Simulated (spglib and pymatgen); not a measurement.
# MoCl₄: a form to analyse

A powder of MoCl4 is trigonal.

Simulated powder pattern, Ag Kα, λ = 0.560885 Å (kinematic, ideal powder, no thermal factors, no anomalous dispersion; the 18 strongest lines at most, above 1 %, up to 2θ = 30°):

| 2θ (°) | I/Imax (%) |
|---|---|
| 2.99 | 12 |
| 5.19 | 24 |
| 5.27 | 74 |
| 5.99 | 36 |
| 7.40 | 16 |
| 7.92 | 13 |
| 7.98 | 29 |
| 11.65 | 100 |
| 14.82 | 64 |
| 18.03 | 32 |
| 18.80 | 15 |
| 18.99 | 29 |
| 21.52 | 13 |
| 23.42 | 14 |
| 26.30 | 9.1 |
| 27.96 | 12 |
| 28.22 | 10 |
| 29.72 | 11 |

Index the lines and give the lattice centring and cell parameters.

Centring P, a = 12.398 Å, b = 12.398 Å, c = 6.100 Å, α = 90.00°, β = 90.00°, γ = 120.00°. Lines: 2.99° (1 0 -1 0), 5.19° (1 1 -2 0), 5.27° (0001), 5.99° (2 0 -2 0), 7.40° (2 -1 -1 1)+(1 1 -2 1), 7.92° (2 1 -3 0), 7.98° (2 0 -2 1), 11.65° (2 2 -4 1)+(4 -2 -2 1), 14.82° (2 2 -4 2)+(4 -2 -2 2), 18.03° (6 0 -6 0), 18.80° (6 0 -6 1), 18.99° (4 -2 -2 3)+(2 2 -4 3), 21.52° (8 -4 -4 1)+(4 4 -8 1), 23.42° (8 -4 -4 2)+(4 4 -8 2), 26.30° (4 4 -8 3)+(8 -4 -4 3), 27.96° (6 0 -6 4), 28.22° (8 2 -10 1)+(10 -2 -8 1), 29.72° (8 2 -10 2)+(10 -2 -8 2). The structure behind the pattern has space group P-31m (No. 162); the lines alone need not fix it.

Coordinates from mp-569005 of the Materials Project (computed, not measured). Worked out with spglib and pymatgen to 0.01 Å.
